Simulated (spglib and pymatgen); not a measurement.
Simulated powder pattern, Fe Kα, λ = 1.93735 Å (kinematic, ideal powder, no thermal factors, no anomalous dispersion; the 14 strongest lines at most, above 1 %, up to 2θ = 90°):

| 2θ (°) | I/Imax (%) |
|---|---|
| 19.40 | 78 |
| 19.58 | 100 |
| 34.04 | 68 |
| 36.27 | 88 |
| 41.45 | 40 |
| 45.44 | 25 |
| 49.84 | 14 |
| 51.86 | 44 |
| 56.18 | 23 |
| 61.33 | 25 |
| 63.70 | 16 |
| 67.02 | 21 |
| 69.34 | 27 |
| 79.01 | 15 |

Q: Which structure gives this pattern?
A. K2VAgS4, Fddd, origin choice 1 (No. 70), a = 5.7946 Å, b = 13.0130 Å, c = 22.3583 Å, α = β = γ = 90.00°
B. RbV(CuS2)2, Ama2 (No. 40), a = 7.4898 Å, b = 18.5544 Å, c = 5.4258 Å, α = β = γ = 90.00°
C. K2VCuS4, Fddd, origin choice 1 (No. 70), a = 5.4287 Å, b = 13.1200 Å, c = 22.9964 Å, α = β = γ = 90.00°
D. KCu(BiS2)2, Cmc2₁ (No. 36), a = 4.0451 Å, b = 13.9468 Å, c = 14.4445 Å, α = β = γ = 90.00°

A: C, K2VCuS4, Fddd, origin choice 1 (No. 70), a = 5.4287 Å, b = 13.1200 Å, c = 22.9964 Å, α = β = γ = 90.00°

Other candidates: K2VAgS4, DFT-relaxed, Materials Project mp-8900; RbV(CuS2)2, DFT-relaxed, Materials Project mp-15998; KCu(BiS2)2, DFT-relaxed, Materials Project mp-558063.

Coordinates from mp-15147 of the Materials Project (computed, not measured). (spglib and pymatgen; tolerance 0.01 Å.)
